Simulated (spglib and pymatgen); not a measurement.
```cif
data_Ba3Er2Mo2O12Sr
_chemical_formula_sum 'Ba3 Sr1 Er2 Mo2 O12'
_space_group_name_H-M_alt 'P1'
_space_group_IT_number 1
_space_group_name_Hall 'P 1'
_cell_length_a 5.94562
_cell_length_b 5.95395
_cell_length_c 10.31585
_cell_angle_alpha 73.973
_cell_angle_beta 74.007
_cell_angle_gamma 60.681
loop_
_atom_site_label
_atom_site_type_symbol
_atom_site_symmetry_multiplicity
_atom_site_Wyckoff_symbol
_atom_site_fract_x
_atom_site_fract_y
_atom_site_fract_z
_atom_site_occupancy
Ba1 Ba 1 a 0.37460 0.37530 0.87590 1
Ba2 Ba 1 a 0.87500 0.87530 0.37420 1
Ba3 Ba 1 a 0.12550 0.12410 0.62510 1
Sr1 Sr 1 a 0.62480 0.62580 0.12470 1
Er1 Er 1 a 0.99980 0.99950 0.00080 1
Er2 Er 1 a 0.50030 0.50060 0.49910 1
Mo1 Mo 1 a 0.74940 0.74980 0.75110 1
Mo2 Mo 1 a 0.25090 0.25000 0.24890 1
O1 O 1 a 0.86450 0.86480 0.86980 1
O2 O 1 a 0.36660 0.36830 0.36510 1
O3 O 1 a 0.63470 0.63330 0.63260 1
O4 O 1 a 0.13420 0.13360 0.13260 1
O5 O 1 a 0.65680 0.09950 0.62120 1
O6 O 1 a 0.16340 0.60050 0.12080 1
O7 O 1 a 0.84030 0.40310 0.88300 1
O8 O 1 a 0.34260 0.89950 0.37820 1
O9 O 1 a 0.11730 0.60210 0.63950 1
O10 O 1 a 0.61840 0.09710 0.13880 1
O11 O 1 a 0.38230 0.89740 0.86180 1
O12 O 1 a 0.87880 0.40050 0.35700 1
```

Q: Which lines does a powder of this crystal give with Mo Kα radiation (λ = 0.71073 Å)?

A: Simulated powder pattern, Mo Kα, λ = 0.71073 Å (kinematic, ideal powder, no thermal factors, no anomalous dispersion; the 30 strongest lines at most, above 1 %, up to 2θ = 45°):

| 2θ (°) | d (Å) | I/Imax (%) | hkl |
|---|---|---|---|
| 13.58 | 3.005 | 100 | (1 -1 0) |
| 13.60 | 3.002 | 100 | (1 1 -2) |
| 13.67 | 2.986 | 97 | (013) |
| 13.68 | 2.983 | 97 | (103) |
| 13.71 | 2.977 | 97 | (121) |
| 13.73 | 2.972 | 96 | (211) |
| 19.26 | 2.124 | 64 | (0 -2 2) |
| 19.27 | 2.123 | 64 | (-2 0 2) |
| 19.58 | 2.090 | 61 | (224) |
| 23.68 | 1.732 | 70 | (-1 2 3)+(0 -1 5) |
| 23.70 | 1.730 | 46 | (2 -1 3)+(031) |
| 23.74 | 1.728 | 23 | (301) |
| 23.76 | 1.726 | 23 | (2 3 -1) |
| 23.77 | 1.725 | 23 | (3 2 -1) |
| 23.86 | 1.719 | 23 | (116) |
| 23.89 | 1.717 | 22 | (134) |
| 23.92 | 1.715 | 22 | (314) |
| 23.97 | 1.711 | 22 | (332) |
| 27.36 | 1.503 | 22 | (2 -2 0) |
| 27.39 | 1.501 | 22 | (2 2 -4) |
| 27.54 | 1.493 | 21 | (026) |
| 27.57 | 1.492 | 21 | (206) |
| 27.63 | 1.488 | 21 | (242) |
| 27.67 | 1.486 | 21 | (422) |
| 30.70 | 1.342 | 32 | (3 1 -4)+(1 -2 5) |
| 36.50 | 1.135 | 19 | (-1 4 1)+(2 1 -7) |
| 36.59 | 1.132 | 19 | (-1 1 8)+(-1 3 6) |
| 36.60 | 1.132 | 13 | (4 3 -3)+(1 -1 8) |
| 36.87 | 1.124 | 12 | (417)+(255) |
| 41.59 | 1.001 | 12 | (0 -3 7)+(2 -3 5) |

Structure: Materials Project mp-1228234, relaxed with DFT. Analysis: spglib and pymatgen, 0.01 Å.
